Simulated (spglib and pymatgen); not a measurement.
Space group C2/m (No. 12); a = 10.0526 Å, b = 3.6433 Å, c = 7.1380 Å, α = 90.00°, β = 104.05°, γ = 90.00°

```
atom  site  symmetry       x       y       z
----  ----  --------  ------  ------  ------
Ca      2a       2/m  0.0000  0.0000  0.0000
V       4i         m  0.2327  0.0000  0.6695
O       4i         m  0.2498  0.0000  0.3978
O       4i         m  0.1433  0.5000  0.1231
O       4i         m  0.0832  0.0000  0.7230
```

Task: Describe the stacking of atomic layers parallel to (110) and the surface mesh of an ideal cut.

Result: Surface mesh 5.346 Å × 7.138 Å, angle 103.2°, area 37.15 Å². The stacking repeats (up to a lateral shift) every 3.413 Å. Layers (atoms within 0.1 Å grouped), per mesh:

| layer | height (Å) | atoms | formal charge | gap to next (Å) |
|---|---|---|---|---|
| 1 | 0.00 | O | -2 | 0.39 |
| 2 | 0.39 | O V | +3 | 0.54 |
| 3 | 0.93 | O | -2 | 0.28 |
| 4 | 1.22 | Ca | +2 | 0.28 |
| 5 | 1.50 | O | -2 | 0.54 |
| 6 | 2.04 | V O | +3 | 0.39 |
| 7 | 2.43 | O | -2 | 0.98 |

With formal charges Ca +2, V +5, O -2: the layers are charged, but a repeat unit that starts at layer 1 has no dipole, Tasker type II (non-polar for that cut).

Coordinates from mp-27624 of the Materials Project (computed, not measured). By spglib and pymatgen, symprec 0.01 Å.
